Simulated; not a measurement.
F2Ge, SMILES `[F][Ge][F]` (excited triplet) (charge 0, multiplicity 3). This triplet is an excited state, 3.49 eV above the relaxed singlet at the level frozen-core CCSD(T)/cc-pVTZ // B3LYP-D3(BJ)/def2-TZVP.

Z-matrix (Å, degrees):
```
Ge
F 1 1.7556
F 1 1.7556 2 114.43
```
Charge 0, spin multiplicity 3.

Q: Give the natural occupations of the active orbitals, the CASSCF energy and the corrected energy for the program with frozen-core fic-MRCISD+Q@CASSCF(14e,10o)/cc-pVTZ // B3LYP-D3(BJ)/def2-TZVP.

A: 
```json
{
  "natural_occupations": "2.00, 2.00, 2.00, 2.00, 1.98, 1.97, 1.00, 1.00, 0.03, 0.02",
  "CASSCF energy": "-2274.3887 Ha",
  "corrected_energy": "-2274.9911 Ha",
  "weight_of_the_reference": "0.913"
}
```
